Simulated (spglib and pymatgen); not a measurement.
## InAg3: one structure

InAg3: cubic, a = 4.1870 Å, b = 4.1870 Å, c = 4.1870 Å, α = 90.00°, β = 90.00°, γ = 90.00°.

Task: Compute d for (-1 0 3) and (102) and their interplanar angle.

Result: d(-1 0 3) = 1.324 Å, d(102) = 1.873 Å, angle between normals 45.0°; both lie in the zone [010].

Task: Compute d for (103) and (-1 2 -1) and their interplanar angle.

Result: d(103) = 1.324 Å, d(-1 2 -1) = 1.709 Å, angle between normals 121.1°; both lie in the zone [-3 -1 1].

Task: Compute d for (3 3 -1) and (113) and their interplanar angle.

Result: d(3 3 -1) = 0.961 Å, d(113) = 1.262 Å, angle between normals 78.0°; both lie in the zone [1 -1 0].

Coordinates from mp-30343 of the Materials Project (computed, not measured). (spglib and pymatgen; tolerance 0.01 Å.)
